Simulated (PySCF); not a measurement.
Gas-phase reaction: 2 F + 4 C2H4 → 2 CH2CHF + C4H10 (isobutane)

Computed with PySCF and rigid-rotor harmonic-oscillator thermochemistry at 1 bar. † marks an energy on the PBE0/def2-TZVP geometry and frequencies; other levels use their own. CCSD(T) freezes the core. 6-31G* has spherical d functions here. Open shells (unrestricted): F (multiplicity 2, electronic degeneracy 6); the rest are closed-shell singlets. Spin-orbit splitting is ignored; it lowers the true energy and changes the entropy of F. B3LYP is the form with VWN-RPA correlation. CCSD(T) isn't extrapolated to the basis-set limit. The harmonic model lacks anharmonicity and excited electronic states, which grow with temperature; levels with a mode under 35 cm⁻¹ are left out. Internal rotation in C4H10 (isobutane) is treated as a harmonic vibration of one conformer, which makes the entropy rough.

```
level              ΔE electronic, kJ  ΔH°(298 K), kJ  ΔS°(298 K), J/K  ΔG°(1400 K), kJ
-----------------  -----------------  --------------  ---------------  ---------------
B3LYP/6-31G*                    -834            -806             -400             -245
CCSD(T)/def2-SVP†               -777            -751             -399             -192
PBE/def2-TZVP†                  -869            -843             -399             -283
PBE0/def2-SVP†                  -874            -848             -399             -289
LDA/def2-TZVP†                 -1097           -1071             -399             -512
```
ΔH° is lowest at LDA/def2-TZVP† and highest at CCSD(T)/def2-SVP†. No reference value is set beside these.
